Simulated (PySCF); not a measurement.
Al(H)2(iPr) (C3H9Al), SMILES C[CH](C)[AlH2].

Geometry: PBE0-D3(BJ)/def2-SVP.

The numbers are results of TDA-PBE/def2-SVPD in PySCF 2.14.0, not measurements.

Vertical excitations. The molecule is in vacuum. State labels are in the subgroup Cs.

| state | symmetry | energy (eV) | λ (nm) | f | main pairs |
|---|---|---|---|---|---|
| S1 | A' | 3.91 | 317 | 0.000 | HOMO→LUMO 100 % |
| S2 | A" | 4.94 | 251 | 0.000 | HOMO−1→LUMO 100 % |
| S3 | A' | 5.82 | 213 | 0.002 | HOMO→LUMO+1 93 % |
| S4 | A' | 5.98 | 207 | 0.006 | HOMO−2→LUMO 97 % |
| S5 | A" | 6.04 | 205 | 0.000 | HOMO−3→LUMO 100 % |
| S6 | A' | 6.51 | 190 | 0.045 | HOMO→LUMO+2 70 %, HOMO→LUMO+3 27 % |
| S7 | A' | 6.76 | 183 | 0.200 | HOMO→LUMO+3 69 %, HOMO→LUMO+2 21 % |
| S8 | A" | 6.77 | 183 | 0.017 | HOMO−1→LUMO+1 84 %, HOMO→LUMO+4 13 % |
| S9 | A" | 6.84 | 181 | 0.000 | HOMO→LUMO+4 84 % |
| S10 | A" | 7.02 | 177 | 0.000 | HOMO−4→LUMO 99 % |
| T1 | A' | 3.62 | 343 | 0 | HOMO→LUMO 100 % |
| T2 | A" | 4.48 | 277 | 0 | HOMO−1→LUMO 99 % |
| T3 | A' | 5.53 | 224 | 0 | HOMO→LUMO+1 95 % |
| T4 | A' | 5.82 | 213 | 0 | HOMO−2→LUMO 98 % |
Triplets are in the Tamm–Dancoff approximation.
